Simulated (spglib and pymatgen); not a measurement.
## HoS2 in P4/nmm

Space group P4/nmm, origin choice 1 (No. 129); a = b = 3.837 Å, c = 7.902 Å, α = β = γ = 90.00°

```csv
atom,site,symmetry,x,y,z
Ho,2c,4mm,0.5000,0.0000,0.2733
S,2a,-4m2,0.0000,0.0000,0.0000
S,2c,4mm,0.0000,0.5000,0.3684
```

Problem. What layers does a cut along (001) meet, and what is the surface unit cell?

Solution. Surface mesh 3.837 Å × 3.837 Å, angle 90.0°, area 14.72 Å². The stacking repeats (up to a lateral shift) every 7.902 Å. Layers (atoms within 0.1 Å grouped), per mesh:

| layer | height (Å) | atoms | gap to next (Å) |
|---|---|---|---|
| 1 | 0.00 | Ho | 0.75 |
| 2 | 0.75 | S | 2.08 |
| 3 | 2.83 | S | 0.75 |
| 4 | 3.58 | Ho | 2.16 |
| 5 | 5.74 | S2 | 2.16 |

The structure is the DFT-relaxed one (GGA, GGA+U or r2SCAN) of Materials Project entry mp-1018727. By spglib and pymatgen, symprec 0.01 Å.
